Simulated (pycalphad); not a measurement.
Source of the numbers: pycalphad with the COST 507 light-alloy database (1999); pressure 1 atm. These are 1990s assessments: newer ones move some temperatures and phases. Phase fractions are per mole of atoms.

Problem. Give the equilibrium state of Ta-81.3Al (at.%) at 700 K.

Solution. 
```
T = 700.00 K, P = 101325 Pa, N = 1 mol of atoms
G = -47977 J/mol, H = -13634 J/mol, S = 49.06 J/(mol K)  (SER reference)
chemical potentials (J/mol): Ta -148428, Al -24872
phase             fraction      x(Ta)      x(Al)
AL3M_D022           0.7479     0.2500     0.7500
FCC_A1              0.2521    0.00012     0.9999
```

Problem. Give the equilibrium state of Ta-81.3Al (at.%) at 1200 K.

Solution. 
```
T = 1200.00 K, P = 101325 Pa, N = 1 mol of atoms
G = -77775 J/mol, H = 4643 J/mol, S = 68.68 J/(mol K)  (SER reference)
chemical potentials (J/mol): Ta -163701, Al -58011
phase             fraction      x(Ta)      x(Al)
AL3M_D022           0.7465     0.2500     0.7500
LIQUID              0.2535     0.0015     0.9985
```

Database names, with the compositions (at.%) that they take in these runs: AL3M_D022: Al 75 Ta 25. FCC_A1 is fcc.
